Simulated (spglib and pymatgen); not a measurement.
# NdAgSn in P6₃mc

Space group P6₃mc (No. 186); a = b = 4.7843 Å, c = 7.6848 Å, α = β = 90.00°, γ = 120.00°

```json
[
 {"atom": "Nd", "site": "2a", "symmetry": "3m.", "x": "0.0000", "y": "0.0000", "z": "0.2622"},
 {"atom": "Ag", "site": "2b", "symmetry": "3m.", "x": "0.3333", "y": "0.6667", "z": "0.4565"},
 {"atom": "Sn", "site": "2b", "symmetry": "3m.", "x": "0.3333", "y": "0.6667", "z": "0.0414"}
]
```

The cell is strained by +2 % along [010]; perpendicular directions and fractional coordinates are kept.

Q: What space group results, and how do the sites split?

A: Orthorhombic, point group mm2 (order 4, from 12), Pearson symbol oS12. Geometry alone; nothing is said of energy. Sites in one of the equivalent settings:

Space group Cmc2₁ (No. 36); a = 4.880 Å, b = 8.287 Å, c = 7.685 Å, α = β = γ = 90.00°

```json
[
 {"atom": "Nd", "site": "4a", "symmetry": "m..", "x": "0.0000", "y": "0.0000", "z": "0.2622"},
 {"atom": "Ag", "site": "4a", "symmetry": "m..", "x": "0.0000", "y": "0.6667", "z": "0.4565"},
 {"atom": "Sn", "site": "4a", "symmetry": "m..", "x": "0.0000", "y": "0.6667", "z": "0.0414"}
]
```

The structure is the DFT-relaxed one (GGA, GGA+U or r2SCAN) of Materials Project entry mp-4808. Analysis: spglib and pymatgen, 0.01 Å.
